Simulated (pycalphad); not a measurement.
Computed with pycalphad from the COST 507 light-alloy database (1999), at 1 atm. The data set is of 1999 and partly superseded.

Molar enthalpy of Al-0.44Zn-8.3Sn (at.%) in equilibrium (SER reference):

```json
[
 {"T (°C)": "827", "H (kJ/mol)": "35.40", "phases": "liquid"},
 {"T (°C)": "787", "H (kJ/mol)": "34.14", "phases": "liquid"},
 {"T (°C)": "747", "H (kJ/mol)": "32.89", "phases": "liquid"},
 {"T (°C)": "707", "H (kJ/mol)": "31.63", "phases": "liquid"},
 {"T (°C)": "667", "H (kJ/mol)": "30.37", "phases": "liquid"},
 {"T (°C)": "647", "H (kJ/mol)": "29.74", "phases": "liquid"},
 {"T (°C)": "627", "H (kJ/mol)": "29.12", "phases": "liquid"},
 {"T (°C)": "587", "H (kJ/mol)": "19.52", "phases": "fcc + liquid"},
 {"T (°C)": "547", "H (kJ/mol)": "16.33", "phases": "fcc + liquid"},
 {"T (°C)": "507", "H (kJ/mol)": "14.67", "phases": "fcc + liquid"},
 {"T (°C)": "467", "H (kJ/mol)": "13.23", "phases": "fcc + liquid"},
 {"T (°C)": "427", "H (kJ/mol)": "11.89", "phases": "fcc + liquid"},
 {"T (°C)": "387", "H (kJ/mol)": "10.62", "phases": "fcc + liquid"},
 {"T (°C)": "347", "H (kJ/mol)": "9.39", "phases": "fcc + liquid"},
 {"T (°C)": "307", "H (kJ/mol)": "8.21", "phases": "fcc + liquid"},
 {"T (°C)": "267", "H (kJ/mol)": "7.06", "phases": "fcc + liquid"},
 {"T (°C)": "227", "H (kJ/mol)": "5.94", "phases": "fcc + liquid"},
 {"T (°C)": "207", "H (kJ/mol)": "4.78", "phases": "fcc + bct (Sn)"},
 {"T (°C)": "187", "H (kJ/mol)": "4.24", "phases": "fcc + bct (Sn)"},
 {"T (°C)": "147", "H (kJ/mol)": "3.17", "phases": "fcc + bct (Sn)"},
 {"T (°C)": "107", "H (kJ/mol)": "2.12", "phases": "fcc + bct (Sn)"}
]
```

Cooling from 627 °C to 207 °C, across the freezing range, releases 24.3 kJ/mol, or 700 J/g. The slope is 31 J/(mol K) in the liquid and 27 J/(mol K) just below the solidus, where it includes any heat of precipitation. Liquidus 619 °C, solidus 226 °C. Changes were sought between steps of 20 K, so a narrower field can be missed.
